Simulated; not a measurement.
C2H3GeN, SMILES `[C-]#[N+][Ge][CH3]` (excited triplet) (charge 0, multiplicity 3). This triplet is an excited state, 1.67 eV above the relaxed singlet at the level frozen-core CCSD(T)/cc-pVDZ // B3LYP-D3(BJ)/def2-TZVP.

Calculation: PBE/cc-pVTZ // B3LYP-D3(BJ)/def2-TZVP.

Input for the program:
```yaml
crystal:
  periodic: [false, false, false]
  atoms:
    - { symbol: C, position_ang: [3.041626, 0.428546, -0.088431] }
    - { symbol: N, position_ang: [2.003957, -0.125341, -0.039757] }
    - { symbol: Ge, position_ang: [0.449476, -1.133123, 0.041631] }
    - { symbol: C, position_ang: [-1.184086, 0.064064, 0.014069] }
    - { symbol: H, position_ang: [-1.150882, 0.608853, -0.926274] }
    - { symbol: H, position_ang: [-1.096565, 0.720666, 0.876342] }
    - { symbol: H, position_ang: [-2.063652, -0.568747, 0.079972] }
basis:
  gaussian: { orbitals: cc-pVTZ }
hamiltonian:
  xc: pbe
magnetization:
  spin_polarized: true
  initial_magnetization: 2
```

Output:

```
Functional definition: PBE
1040 factors; their error is unknown
mean field evaluation 1: about -60097.5391 eV, gradient 6.4e1 eV
mean field evaluation 2: about -59970.1400 eV, gradient 1.5e2 eV
mean field evaluation 4: about -60099.7130 eV, gradient 4.6e1 eV
mean field evaluation 8: about -60117.1809 eV, gradient 1.4e0 eV
mean field evaluation 16: about -60117.1756 eV, gradient 2.8e-3 eV
mean field -60117.17560281 eV, -2209.2654545181 hartree, gradient 5.9e-5 eV, S^2 2.003543; 1 other end points of the search recorded, 0 dependent functions left out
reference -60117.17564222 eV, -2209.2654559664 hartree; 28, 26 occupied and 147, 149 virtual orbitals, 1040 factors
Total energy: -60117.17564222 eV, -2209.2654559664 hartree
```
